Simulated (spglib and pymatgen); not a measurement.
**Nb2CuS4 structure problem**

```cif
data_CuNb2S4
_chemical_formula_sum 'Nb2 Cu1 S4'
_space_group_name_H-M_alt 'P3m1'
_space_group_IT_number 156
_space_group_name_Hall 'P 3 -2"'
_cell_length_a 3.39288
_cell_length_b 3.39288
_cell_length_c 12.79903
_cell_angle_alpha 90.000
_cell_angle_beta 90.000
_cell_angle_gamma 120.000
loop_
_atom_site_label
_atom_site_type_symbol
_atom_site_symmetry_multiplicity
_atom_site_Wyckoff_symbol
_atom_site_fract_x
_atom_site_fract_y
_atom_site_fract_z
_atom_site_occupancy
Nb1 Nb 1 b 0.33333 0.66667 0.75868 1
Nb2 Nb 1 a 0.00000 0.00000 0.24200 1
Cu1 Cu 1 b 0.33333 0.66667 0.53548 1
S1 S 1 b 0.33333 0.66667 0.36428 1
S2 S 1 a 0.00000 0.00000 0.63224 1
S3 S 1 a 0.00000 0.00000 0.87729 1
S4 S 1 b 0.33333 0.66667 0.12403 1
```

Which lines does a powder of this crystal give with Cu Kα radiation (λ = 1.54184 Å)?

Simulated powder pattern, Cu Kα, λ = 1.54184 Å (kinematic, ideal powder, no thermal factors, no anomalous dispersion; the 30 strongest lines at most, above 1 %, up to 2θ = 90°):

```
2θ (°)   d (Å)  I/Imax (%)                      hkl
------  ------  ----------  -----------------------
6.91    12.799          56                   (0001)
13.84    6.400          82                   (0002)
20.82    4.266          13                   (0003)
27.88    3.200         9.9                   (0004)
30.42    2.938          81               (1 0 -1 0)
31.23    2.864          46    (0 1 -1 1)+(1 0 -1 1)
33.56    2.670          22    (1 0 -1 2)+(0 1 -1 2)
37.15    2.420          97    (1 0 -1 3)+(0 1 -1 3)
41.74    2.164          22    (0 1 -1 4)+(1 0 -1 4)
42.37    2.133         6.6                   (0006)
47.08    1.930         100    (1 0 -1 5)+(0 1 -1 5)
53.05    1.726         5.3    (1 0 -1 6)+(0 1 -1 6)
54.06    1.696          53               (1 1 -2 0)
56.09    1.640          12               (1 1 -2 2)
57.61    1.600         8.1                   (0008)
58.56    1.576         4.3               (1 1 -2 3)
61.91    1.499         6.9               (1 1 -2 4)
63.30    1.469         8.9               (2 0 -2 0)
63.77    1.460         6.1    (2 0 -2 1)+(0 2 -2 1)
65.15    1.432         3.0    (0 2 -2 2)+(2 0 -2 2)
66.55    1.405          11    (0 1 -1 8)+(1 0 -1 8)
67.42    1.389          16    (0 2 -2 3)+(2 0 -2 3)
70.54    1.335         4.4    (2 0 -2 4)+(0 2 -2 4)
70.99    1.328         8.2               (1 1 -2 6)
74.06    1.280         5.5    (1 0 -1 9)+(0 1 -1 9)
74.46    1.274          24    (0 2 -2 5)+(2 0 -2 5)
82.14    1.173         3.6  (0 1 -1 10)+(1 0 -1 10)
82.96    1.164          17               (1 1 -2 8)
87.92    1.111         7.3               (2 1 -3 0)
88.34    1.106         4.9    (1 2 -3 1)+(2 1 -3 1)
```

Structure: Materials Project mp-1220691, relaxed with DFT. Worked out with spglib and pymatgen to 0.01 Å.
